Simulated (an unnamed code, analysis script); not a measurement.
**Energy of spin spirals in a linear Re chain, spacing 2.823 Å**

The cell holds 1 atom: 1 Re. Its edges and angles: a = 12.000 Å, b = 12.000 Å, c = 2.823 Å, α = 90.0°, β = 90.0°, γ = 90.0°. An idealised lattice of chosen spacing, in vacuum. Vacuum lies along a and b. The structure's axis is c.

```xyz
1
Lattice="12.0000 0.0000 0.0000 0.0000 12.0000 0.0000 0.0000 0.0000 2.8230" Properties=species:S:1:pos:R:3
Re    6.0000    6.0000    0.0000
```

* method: LDA, PAW set soft_1 (files made for PBE); spin spirals by the generalised Bloch theorem, no spin–orbit coupling (and 2 further levels or steps)
* program: the unnamed code and analysis script 1
* settings of one run: cutoff 420 eV, 1×1×40 k-mesh, Fermi-Dirac occupations, smearing width 0.1 eV, cone angle 90 °, wavevectors 11, starting moments 2.41 μB
* notes: No spin model is given, since a fit of a few shells misses single points by over 4 % of their range. The cell was taken as built, with atoms unrelaxed. In doubt: the program’s search for lower states was switched off, so a lower magnetic state than those reached may exist.
* lowest point of the path: q = (0, 0, 0.4), -220 meV a magnetic atom from q = 0
* highest point: 0 meV a magnetic atom

The state at q = (0, 0, 0.4) lies 220 meV a magnetic atom below the ferromagnetic start, so that start is not the lowest state. The moments change by at most 15 % from their size at q = 0, a modest change.

Measured cost of this study's runs, whether or not they are used above (unnamed code, Re, 1 atom, cutoff 420 eV), on shared hosts:

| run | level | k-mesh | hardware | runs | wall time |
| --- | --- | --- | --- | --- | --- |
| SCF | LDA, spin-polarised | 1×1×7 | 4 threads of Arm Neoverse V2 | 1 | 2 s |
| SCF, from a saved state | LDA, spin-polarised | 1×1×38 | 4 threads of Arm Neoverse V2 | 1 | 3.4 s |
| SCF, from a saved state | LDA, spin spiral | 1×1×40 | 2 threads of Arm Neoverse V2 | 11 | 19 to 23 s each |

Each time is that of one step. Some steps read the files of earlier runs, which need not all be listed here.

[Logs and program files are shortened in this print: banners, set-up blocks, solver, clock and traceback lines can be left out without a mark of their own.]

[Logs are printed without paths, hosts, clocks, repeated set-up lines and the standing remarks that a program may print on its own settings, such as how far it seeks lower states.]

[Hosts, paths, dates, database ids (printed as entryN), source tags and the programs' standing remarks are cut or masked in the printed files.]
